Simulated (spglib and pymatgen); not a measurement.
Space group Cmcm (No. 63); a = 3.6999 Å, b = 11.3785 Å, c = 6.9154 Å, α = β = γ = 90.00°

```csv
atom,site,symmetry,x,y,z
La,4c,m2m,0.0000,0.5382,0.2500
Ni,8f,m..,0.0000,0.1689,0.5531
As,4c,m2m,0.0000,0.2682,0.2500
N,4a,2/m..,0.0000,0.0000,0.0000
```

Do the factor-group analysis of the Γ-point phonons.

Point group mmm, 10 atoms in the primitive cell, 30 modes. Γ = 4Ag + 3B1g + B2g + 4B3g + 2Au + 6B1u + 6B2u + 4B3u. Acoustic: B1u + B2u + B3u. IR active: 5B1u + 5B2u + 3B3u. Raman active: 4Ag + 3B1g + B2g + 4B3g. Silent: 2Au. (Labels as in phonopy's character tables, standard setting.)

The structure is the DFT-relaxed one (GGA, GGA+U or r2SCAN) of Materials Project entry mp-1078408. By spglib and pymatgen, symprec 0.01 Å.
